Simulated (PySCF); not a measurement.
Gas-phase reaction: 6 GeHF3 → 4 GeF3 + Ge2H6 + 3 F2

Energies from PySCF, thermal terms from the rigid-rotor harmonic-oscillator model, ideal gas at 1 bar. † marks an energy on the PBE0/def2-TZVP geometry and frequencies. MP2 and CCSD(T) freeze the core. Open shells (unrestricted): GeF3 (multiplicity 2); the rest are closed-shell singlets. Ge: all electrons, no relativistic terms. GeHF3, GeF3: computed as isolated molecules; such fragments, hydroxides, amides, oligomers or adducts are transient or little studied in the gas. MP2 isn't extrapolated to the basis-set limit; its ΔH°(298 K) is 2613.2 kJ in def2-SVP and 2660.0 kJ in def2-TZVPP. CCSD(T) isn't extrapolated to the basis-set limit; its ΔH°(298 K) is 2498.8 kJ in def2-SVP and 2552.3 kJ in def2-TZVPP. The harmonic model lacks anharmonicity and excited electronic states, which grow with temperature; levels with a mode under 35 cm⁻¹ are left out. Internal rotation in Ge2H6 is treated as a harmonic vibration of one conformer, which makes the entropy rough.

ΔH° and ΔS° at 298 K: CCSD(T)/def2-SVP† 2499 kJ, 337 J/K; MP2/def2-TZVPP† 2660 kJ, 337 J/K; r2SCAN/def2-TZVP† 2450 kJ, 337 J/K; LDA/def2-TZVP† 2466 kJ, 337 J/K; ωB97X-V/def2-TZVP† 2523 kJ, 337 J/K.

Task: With the heat capacities included, give log10 K (1 bar) at 500, 600, 1200, 1800, 2500 K from CCSD(T)/def2-SVP†, MP2/def2-TZVPP†, r2SCAN/def2-TZVP†, LDA/def2-TZVP†, ωB97X-V/def2-TZVP†.

Result: 
```json
[
 {"T (K)": "500", "CCSD(T)/def2-SVP†": "-243.4", "MP2/def2-TZVPP†": "-260.3", "r2SCAN/def2-TZVP†": "-238.4", "LDA/def2-TZVP†": "-240.0", "ωB97X-V/def2-TZVP†": "-245.9"},
 {"T (K)": "600", "CCSD(T)/def2-SVP†": "-199.9", "MP2/def2-TZVPP†": "-214.0", "r2SCAN/def2-TZVP†": "-195.7", "LDA/def2-TZVP†": "-197.0", "ωB97X-V/def2-TZVP†": "-202.0"},
 {"T (K)": "1200", "CCSD(T)/def2-SVP†": "-91.4", "MP2/def2-TZVPP†": "-98.4", "r2SCAN/def2-TZVP†": "-89.3", "LDA/def2-TZVP†": "-89.9", "ωB97X-V/def2-TZVP†": "-92.4"},
 {"T (K)": "1800", "CCSD(T)/def2-SVP†": "-55.3", "MP2/def2-TZVPP†": "-60.0", "r2SCAN/def2-TZVP†": "-53.9", "LDA/def2-TZVP†": "-54.4", "ωB97X-V/def2-TZVP†": "-56.0"},
 {"T (K)": "2500", "CCSD(T)/def2-SVP†": "-35.2", "MP2/def2-TZVPP†": "-38.6", "r2SCAN/def2-TZVP†": "-34.2", "LDA/def2-TZVP†": "-34.6", "ωB97X-V/def2-TZVP†": "-35.7"}
]
```
